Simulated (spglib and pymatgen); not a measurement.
ZnH$_{2}$O$_{2}$ in P2₁2₁2₁

Space group P2₁2₁2₁ (No. 19); a = 4.8734 Å, b = 5.1919 Å, c = 8.1078 Å, α = β = γ = 90.00°

```json
[
 {"atom": "Zn", "site": "4a", "symmetry": "1", "x": "0.4346", "y": "0.3501", "z": "0.1258"},
 {"atom": "H", "site": "4a", "symmetry": "1", "x": "0.1392", "y": "0.6429", "z": "0.2863"},
 {"atom": "H", "site": "4a", "symmetry": "1", "x": "0.3056", "y": "0.0653", "z": "0.6132"},
 {"atom": "O", "site": "4a", "symmetry": "1", "x": "0.1315", "y": "0.1097", "z": "0.0830"},
 {"atom": "O", "site": "4a", "symmetry": "1", "x": "0.6903", "y": "0.1712", "z": "0.2783"}
]
```

Task: Generate every atomic position in the conventional cell.

Result: 20 atoms, in fractional coordinates:

```json
[
 {"atom": "Zn", "x": "0.0654", "y": "0.6499", "z": "0.6258"},
 {"atom": "Zn", "x": "0.4346", "y": "0.3501", "z": "0.1258"},
 {"atom": "Zn", "x": "0.5654", "y": "0.8501", "z": "0.3742"},
 {"atom": "Zn", "x": "0.9346", "y": "0.1499", "z": "0.8742"},
 {"atom": "H", "x": "0.1392", "y": "0.6429", "z": "0.2863"},
 {"atom": "H", "x": "0.3608", "y": "0.3571", "z": "0.7863"},
 {"atom": "H", "x": "0.6392", "y": "0.8571", "z": "0.7137"},
 {"atom": "H", "x": "0.8608", "y": "0.1429", "z": "0.2137"},
 {"atom": "H", "x": "0.1944", "y": "0.9347", "z": "0.1132"},
 {"atom": "H", "x": "0.3056", "y": "0.0653", "z": "0.6132"},
 {"atom": "H", "x": "0.6944", "y": "0.5653", "z": "0.8868"},
 {"atom": "H", "x": "0.8056", "y": "0.4347", "z": "0.3868"},
 {"atom": "O", "x": "0.1315", "y": "0.1097", "z": "0.0830"},
 {"atom": "O", "x": "0.3685", "y": "0.8903", "z": "0.5830"},
 {"atom": "O", "x": "0.6315", "y": "0.3903", "z": "0.9170"},
 {"atom": "O", "x": "0.8685", "y": "0.6097", "z": "0.4170"},
 {"atom": "O", "x": "0.1903", "y": "0.3288", "z": "0.7217"},
 {"atom": "O", "x": "0.3097", "y": "0.6712", "z": "0.2217"},
 {"atom": "O", "x": "0.6903", "y": "0.1712", "z": "0.2783"},
 {"atom": "O", "x": "0.8097", "y": "0.8288", "z": "0.7783"}
]
```

Coordinates from mp-697146 of the Materials Project (computed, not measured). (spglib and pymatgen; tolerance 0.01 Å.)
